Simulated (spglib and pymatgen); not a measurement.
```cif
data_K8O44Sb16
_chemical_formula_sum 'K8 Sb16 O44'
_space_group_name_H-M_alt 'C2/m'
_space_group_IT_number 12
_space_group_name_Hall '-C 2y'
_cell_length_a 19.48684
_cell_length_b 7.57112
_cell_length_c 7.18538
_cell_angle_alpha 90.000
_cell_angle_beta 94.679
_cell_angle_gamma 90.000
loop_
_atom_site_label
_atom_site_type_symbol
_atom_site_symmetry_multiplicity
_atom_site_Wyckoff_symbol
_atom_site_fract_x
_atom_site_fract_y
_atom_site_fract_z
_atom_site_occupancy
K1 K 4 i 0.24110 0.00000 0.00370 1
K2 K 4 i 0.01230 0.00000 0.26190 1
Sb1 Sb 4 i 0.07200 0.50000 0.09660 1
Sb2 Sb 4 i 0.42450 0.00000 0.38420 1
Sb3 Sb 8 j 0.17460 0.24240 0.43450 1
O1 O 8 j 0.12980 0.30310 0.18740 1
O2 O 8 j 0.26460 0.28830 0.33210 1
O3 O 8 j 0.08750 0.24420 0.56750 1
O4 O 4 g 0.00000 0.32820 0.00000 1
O5 O 4 i 0.16140 0.00000 0.35330 1
O6 O 4 i 0.38160 0.00000 0.13470 1
O7 O 4 i 0.33320 0.00000 0.49260 1
O8 O 4 i 0.02380 0.50000 0.34450 1
```

Problem. List the strongest reflections for neutron radiation (λ = 1.5401 Å).

Solution. Simulated powder pattern, neutron, λ = 1.5401 Å (kinematic, ideal powder, no thermal factors, coherent scattering alone; the 30 strongest lines at most, above 1 %, up to 2θ = 90°):

```tsv
2θ (°)	d (Å)	I/Imax (%)	hkl
12.35	7.161	55	(001)
12.53	7.054	100	(110)
14.74	6.002	34	(-2 0 1)
25.22	3.527	15	(220)
35.14	2.551	30	(-2 2 2)
37.92	2.370	28	(-1 3 1)
38.11	2.358	43	(-8 0 1)
39.41	2.284	53	(621)
40.94	2.202	15	(-3 1 3)
43.08	2.097	15	(313)
43.24	2.090	32	(-8 0 2)
43.54	2.076	44	(403)
48.01	1.893	48	(040)
48.72	1.867	14	(730)
49.77	1.830	19	(041)+(-8 2 2)
50.05	1.820	15	(423)
52.99	1.726	15	(-4 0 4)
57.44	1.602	43	(-10 2 2)
58.43	1.578	21	(224)+(931)
59.00	1.564	18	(442)
61.59	1.504	16	(11 1 2)
62.89	1.476	20	(-8 4 1)
65.08	1.432	21	(12 0 2)
66.50	1.405	20	(334)
66.58	1.403	30	(-8 4 2)
66.81	1.399	22	(443)+(-3 1 5)
71.54	1.317	25	(-4 2 5)
75.02	1.265	21	(14 2 1)
79.84	1.200	15	(12 4 1)
84.82	1.142	14	(12 4 2)
```

Coordinates from mp-27140 of the Materials Project (computed, not measured). Worked out with spglib and pymatgen to 0.01 Å.
